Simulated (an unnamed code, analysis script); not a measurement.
Records of electronic-structure calculations.

## NaNiO2: spin spirals and exchange

The structure is monoclinic, space group C2/m (No. 12). The conventional cell has a = 5.330 Å, b = 2.860 Å, c = 5.590 Å, α = 90.00°, β = 110.50°, γ = 90.00°. Nearest to Na lie 6 O at 2.29 to 2.34 Å. Nearest to Ni lie 6 O at 1.95 to 2.17 Å. O has 3 Ni at 1.95 to 2.17 Å and 3 Na at 2.29 to 2.34 Å nearest. Farther neighbours and most contacts between anions are not listed.

| Property | Result |
| --- | --- |
| method | PBEsol with U = 6 eV on Ni d (ortho-atomic projectors), PAW set soft_1 (files made for PBE); spin spirals by the generalised Bloch theorem, no spin–orbit coupling (and 2 further levels or steps) |
| program | unnamed code and analysis script 1 |
| settings of one run | cutoff 420 eV, 12×12×8 k-mesh, Fermi-Dirac occupations, smearing width 0.05 eV, cone angle 90 °, wavevectors 10, starting moments 0 1.13 0 0 μB |
| notes | The program’s warnings: filled band counts differ across k points and symmetry auto disabled. No spin model is given, since the independent points are too few for the number of shells that the script fitted. |
| lowest point of the path | q = (-0.5, -0.5, 0), -1.37 meV a magnetic atom from q = 0 |
| highest point | 15.1 meV a magnetic atom |

The lowest point, q = (-0.5, -0.5, 0), gains only 1.4 meV a magnetic atom, so little that mesh and basis steps could decide it. The moments change by at most 5 % from their size at q = 0, so they are nearly rigid.

Wall times in the study that this comes from, which may hold more runs than are used here (unnamed code, NaNiO2, 4 atoms, cutoff 420 eV), on shared hosts:

| run | level | k-mesh | hardware | runs | wall time |
| --- | --- | --- | --- | --- | --- |
| SCF | PBEsol+U, spin-polarised | 8×8×4 | 2 threads of Arm Neoverse V1 | 1 | 13 s |
| SCF, from a saved state | PBEsol+U, spin-polarised | 15×15×8 | 4 threads of Arm Neoverse V1 | 1 | 28 s |
| SCF, from a saved state | PBEsol+U, spin spiral | 12×12×8 | 2 threads of Arm Neoverse V1 | 10 | 3.9 to 13 min each |

Each time is that of one step. Some steps read the files of earlier runs, which need not all be listed here.

[Hosts, paths, dates, database ids (printed as entryN), source tags and the programs' standing remarks are cut or masked in the printed files.]
